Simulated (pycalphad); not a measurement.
**Effect of Al content in Zn-Al**

CALPHAD calculation (pycalphad, COST 507 light-alloy database (1999)), 1 atm. The database dates from 1999; later assessments differ in places, in temperatures and in the compounds included. Phase fractions are per mole of atoms.

| alloy | liquidus (K) | first solid | solidus (K) | phases at 450 K |
|---|---|---|---|---|
| Zn-6.3Al (at.%) | 671 | hcp (Zn) | 654 | hcp (Zn) 0.94, fcc 0.06 |
| Zn-12.6Al (at.%) | 660 | fcc | 654 | hcp (Zn) 0.87, fcc 0.13 |
| Zn-18.9Al (at.%) | 690 | fcc | 654 | hcp (Zn) 0.81, fcc 0.19 |
| Zn-25.2Al (at.%) | … | fcc | 654 | … |
| Zn-75.6Al (at.%) | 852 | fcc | 760 | fcc 0.79, hcp (Zn) 0.21 |

### Question
Complete the blanks.

### Answer

- Zn-25.2Al (at.%), liquidus (K): 715
- Zn-25.2Al (at.%), phases at 450 K: hcp (Zn) 0.74, fcc 0.26
